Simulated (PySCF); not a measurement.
Gas-phase reaction: 2 AlH3 + 4 O2 = 2 AlO + 3 H2O2

Method: PySCF energies plus ideal-gas RRHO corrections (1 bar). † marks an energy on the PBE0/def2-TZVP geometry and frequencies; other levels use their own. Open shells (unrestricted): O2 (multiplicity 3), AlO (multiplicity 2); the rest are closed-shell singlets. B3LYP is the form with VWN-RPA correlation. AlH3: computed as isolated molecules; such fragments, hydroxides, amides, oligomers or adducts are transient or little studied in the gas.

LDA/def2-TZVP† gives ΔH°(298 K) = -559 kJ.

### Question
What do PBE/def2-SVP, B3LYP/def2-TZVP†, PBE/def2-TZVP† give?

### Answer
PBE/def2-SVP: -308 kJ; B3LYP/def2-TZVP†: -389 kJ; PBE/def2-TZVP†: -417 kJ. For scale, ΔH°(298 K) is -559 kJ at this level, -421 kJ at ωB97M-V/def2-TZVP†, and runs from -1395 to -272 kJ over the 14 levels computed.
